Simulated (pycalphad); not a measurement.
An equivalent pycalphad script:

```python
from pycalphad import Database, equilibrium, calculate, variables as v
import numpy as np
db = Database('COST507.tdb')
comps = ['AL', 'SN', 'VA']
phases = ['BCT_A5', 'FCC_A1', 'LIQUID']
eq = equilibrium(db, comps, phases, {v.X('SN'): 0.818, v.T: np.arange(1600, 349, -40), v.P: 101325, v.N: 1}, output=['HM', 'SM'])
```

Computed with pycalphad from the COST 507 light-alloy database (1999), at 1 atm. These are 1990s assessments: newer ones move some temperatures and phases. Phase fractions are per mole of atoms.

Results at three of the temperatures:

```
T = 1320.00 K, P = 101325 Pa, N = 1 mol of atoms
G = -102886 J/mol, H = 39299 J/mol, S = 107.72 J/(mol K)  (SER reference)
chemical potentials (J/mol): Al -80395, Sn -107890
phase             fraction      x(Al)      x(Sn)
LIQUID              1.0000     0.1820     0.8180
```

```
T = 1200.00 K, P = 101325 Pa, N = 1 mol of atoms
G = -90123 J/mol, H = 35813 J/mol, S = 104.95 J/(mol K)  (SER reference)
chemical potentials (J/mol): Al -68609, Sn -94910
phase             fraction      x(Al)      x(Sn)
LIQUID              1.0000     0.1820     0.8180
```

```
T = 1080.00 K, P = 101325 Pa, N = 1 mol of atoms
G = -77710 J/mol, H = 32327 J/mol, S = 101.89 J/(mol K)  (SER reference)
chemical potentials (J/mol): Al -57204, Sn -82273
phase             fraction      x(Al)      x(Sn)
LIQUID              1.0000     0.1820     0.8180
```

Changes of the phase set, refined by bisection:

```tsv
T (°C)	phases above	phases below
452.7	liquid	fcc + liquid
229.2	fcc + liquid	bct (Sn) + fcc
```
